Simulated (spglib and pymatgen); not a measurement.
## PmSn3 in Pm-3m

Space group Pm-3m (No. 221); a = b = c = 4.744 Å, α = β = γ = 90.00°

| atom | site | symmetry | x | y | z |
|---|---|---|---|---|---|
| Pm | 1a | m-3m | 0.0000 | 0.0000 | 0.0000 |
| Sn | 3c | 4/mm.m | 0.0000 | 0.5000 | 0.5000 |

### Question
How many optical modes are there at Γ, of which symmetry, and which show in IR and Raman spectra?

### Answer
Point group m-3m, 4 atoms in the primitive cell, 12 modes. Γ = 3T1u + T2u. Acoustic: T1u. IR active: 2T1u. Raman active: none. Silent: T2u. (Labels as in phonopy's character tables, standard setting.)

### Question
Can this crystal be polar, piezoelectric or chiral, and how many independent tensor components has it?

### Answer
```
Property                                                                               Result
------------------------  -------------------------------------------------------------------
Point group                                                                              m-3m
Centre of inversion                                                                       yes
Chiral (Sohncke) group                                                                     no
Spontaneous polarisation                                                            forbidden
Dielectric tensor                                       1 independent; non-zero ε11, ε22, ε33
Piezoelectric tensor                                                                 all zero
Elastic tensor            3 independent; non-zero C11, C12, C13, C22, C23, C33, C44, C55, C66
```

(Cartesian frame: a along x, b in the xy plane; Voigt indices.)

The structure is the DFT-relaxed one (GGA, GGA+U or r2SCAN) of Materials Project entry mp-862960. (spglib and pymatgen; tolerance 0.01 Å.)
